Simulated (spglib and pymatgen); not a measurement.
Space group Pnma (No. 62); a = 6.8653 Å, b = 3.9667 Å, c = 7.6881 Å, α = 90.00°, β = 90.00°, γ = 90.00°

```csv
atom,site,symmetry,x,y,z
Er,4c,.m.,0.0318,0.2500,0.1880
P,4c,.m.,0.2478,0.2500,0.8768
Pd,4c,.m.,0.1488,0.2500,0.5616
```

**Question.** List the spots of the zero-order Laue zone for the beam along [110].

**Answer.** one of each Friedel pair, out to 0.70 1/Å (kinematic intensities, thin crystal, no double diffraction; above 0.5 % of the strongest):

```json
[
 {"hkl": "002", "g (1/Å)": "0.260", "d (Å)": "3.844", "I (%)": "5.4"},
 {"hkl": "1 -1 1", "g (1/Å)": "0.319", "d (Å)": "3.136", "I (%)": "4.0"},
 {"hkl": "1 -1 -1", "g (1/Å)": "0.319", "d (Å)": "3.136", "I (%)": "4.0"},
 {"hkl": "1 -1 2", "g (1/Å)": "0.390", "d (Å)": "2.561", "I (%)": "100"},
 {"hkl": "1 -1 -2", "g (1/Å)": "0.390", "d (Å)": "2.561", "I (%)": "100"},
 {"hkl": "1 -1 3", "g (1/Å)": "0.487", "d (Å)": "2.054", "I (%)": "36"},
 {"hkl": "1 -1 -3", "g (1/Å)": "0.487", "d (Å)": "2.054", "I (%)": "36"},
 {"hkl": "004", "g (1/Å)": "0.520", "d (Å)": "1.922", "I (%)": "8.0"},
 {"hkl": "2 -2 0", "g (1/Å)": "0.582", "d (Å)": "1.717", "I (%)": "5.0"},
 {"hkl": "1 -1 4", "g (1/Å)": "0.596", "d (Å)": "1.677", "I (%)": "12"},
 {"hkl": "1 -1 -4", "g (1/Å)": "0.596", "d (Å)": "1.677", "I (%)": "12"},
 {"hkl": "2 -2 2", "g (1/Å)": "0.638", "d (Å)": "1.568", "I (%)": "31"},
 {"hkl": "2 -2 -2", "g (1/Å)": "0.638", "d (Å)": "1.568", "I (%)": "31"},
 {"hkl": "2 -2 3", "g (1/Å)": "0.701", "d (Å)": "1.427", "I (%)": "28"},
 {"hkl": "2 -2 -3", "g (1/Å)": "0.701", "d (Å)": "1.427", "I (%)": "28"}
]
```

The structure is the DFT-relaxed one (GGA, GGA+U or r2SCAN) of Materials Project entry mp-8919. (spglib and pymatgen; tolerance 0.01 Å.)
